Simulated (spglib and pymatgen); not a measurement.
Tb₃Mg structure problem

Data:

```xyz
4
Lattice="3.6180 0.0000 0.0000 0.0000 3.6180 0.0000 0.0000 0.0000 9.1672" Properties=species:S:1:pos:R:3 pbc="T T T"
Tb     1.8090     1.8090     7.0238
Tb     1.8090     1.8090     2.1434
Tb     0.0000     0.0000     4.5836
Mg     0.0000     0.0000     0.0000
```

Problem. Reduce this cell to its standard setting and name the space group.

Solution. Tetragonal, point group 4/mmm, Pearson symbol tP4; the primitive cell holds 4 atoms. Sites, in one of the equivalent choices of origin:

Space group P4/mmm (No. 123); a = b = 3.618 Å, c = 9.167 Å, α = β = γ = 90.00°

```
atom  site  symmetry       x       y       z
----  ----  --------  ------  ------  ------
Tb      2h       4mm  0.5000  0.5000  0.2338
Tb      1b     4/mmm  0.0000  0.0000  0.5000
Mg      1a     4/mmm  0.0000  0.0000  0.0000
```

The structure is the DFT-relaxed one (GGA, GGA+U or r2SCAN) of Materials Project entry mp-1217629. By spglib and pymatgen, symprec 0.01 Å.
